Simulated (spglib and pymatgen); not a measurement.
Space group P-3m1 (No. 164); a = 5.614 Å, b = 5.614 Å, c = 8.057 Å, α = 90.00°, β = 90.00°, γ = 120.00°

```
atom  site  symmetry       x       y       z
----  ----  --------  ------  ------  ------
Rb      1b      -3m.  0.0000  0.0000  0.5000
Rb      2d       3m.  0.3333  0.6667  0.2555
Lu      1a      -3m.  0.0000  0.0000  0.0000
P       2d       3m.  0.6667  0.3333  0.2201
O       6i       .m.  0.3673  0.1837  0.1546
O       2d       3m.  0.6667  0.3333  0.4079
```

Question: Decompose the zone-centre vibrations into irreducible representations and say which are IR or Raman active.

Answer: Point group -3m, 14 atoms in the primitive cell, 42 modes. Γ = 5A1g + A2g + 6Eg + A1u + 7A2u + 8Eu. Acoustic: A2u + Eu. IR active: 6A2u + 7Eu. Raman active: 5A1g + 6Eg. Silent: A2g + A1u. (Labels as in phonopy's character tables, standard setting.)

Coordinates from mp-1103735 of the Materials Project (computed, not measured). (spglib and pymatgen; tolerance 0.01 Å.)
